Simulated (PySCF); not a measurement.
Gas-phase reaction: AlClF2 + HCl ⇌ AlHCl2 + 2 F

Method: PySCF energies plus ideal-gas RRHO corrections (1 bar). † marks an energy on the PBE0/def2-TZVP geometry and frequencies. CCSD(T) freezes the core. Open shells (unrestricted): F (multiplicity 2); the rest are closed-shell singlets. Spin-orbit splitting is ignored; it lowers the true energy and changes the entropy of F. AlHCl2: computed as isolated molecules; such fragments, hydroxides, amides, oligomers or adducts are transient or little studied in the gas. CCSD(T) isn't extrapolated to the basis-set limit.

r2SCAN/def2-TZVP† gives ΔH°(298 K) = 873 kJ.

Problem. What do ωB97M-V/def2-TZVP†, CCSD(T)/def2-SVP†, LDA/def2-TZVP† give?

Solution. ωB97M-V/def2-TZVP†: 871 kJ; CCSD(T)/def2-SVP†: 815 kJ; LDA/def2-TZVP†: 1027 kJ. For scale, ΔH°(298 K) is 873 kJ at this level, 871 kJ at ωB97M-V/def2-TZVP†, and runs from 594 to 1027 kJ over the 20 levels computed.
